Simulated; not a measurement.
NaH-, multiplicity 2 (lowest of 2S+1 = 2, 4 at CCSD(T)/def2-TZVPP on PBE0 minima; our sources give no spin for the ground state, which may be another), most abundant isotopes (1.0078 and 22.9898 u). Constants from fifth-degree fits in 1/R to seven points on the lowest solution found; no spin–orbit coupling, no relativity up to Kr; ω_e x_e and α_e move by some per cent with the fit.

Correlated levels freeze the inner cores; with def2 sets outer-core shells near the valence are correlated too.

Run with an electronic-structure code.

```
level               r_e (Å)  ω_e (cm⁻¹)  ω_e x_e (cm⁻¹)  α_e (cm⁻¹)
------------------  -------  ----------  --------------  ----------
PBE/def2-TZVPP       2.0369       884.9            21.9       0.167
CCSD(T)/def2-QZVPP   1.9984       969.4            32.9       0.190
```

**Question.** Derive the rotational constants, the centrifugal constant, the fundamental, the zero-point energy and the force constant.

**Answer.** 
μ = 0.96550 u.
- PBE/def2-TZVPP: B_e = 16.8576/(μ r_e²) = 4.2083 cm⁻¹; B₀ = B_e − α_e/2 = 4.1248 cm⁻¹; D = 4B_e³/ω_e² = 3.81e-04 cm⁻¹; fundamental ω_e − 2ω_e x_e = 841 cm⁻¹; zero-point energy ω_e/2 − ω_e x_e/4 = 437 cm⁻¹; k = μ(2πcω_e)² = 44.5 N/m
- CCSD(T)/def2-QZVPP: B_e = 16.8576/(μ r_e²) = 4.3719 cm⁻¹; B₀ = B_e − α_e/2 = 4.2769 cm⁻¹; D = 4B_e³/ω_e² = 3.56e-04 cm⁻¹; fundamental ω_e − 2ω_e x_e = 904 cm⁻¹; zero-point energy ω_e/2 − ω_e x_e/4 = 476 cm⁻¹; k = μ(2πcω_e)² = 53.5 N/m
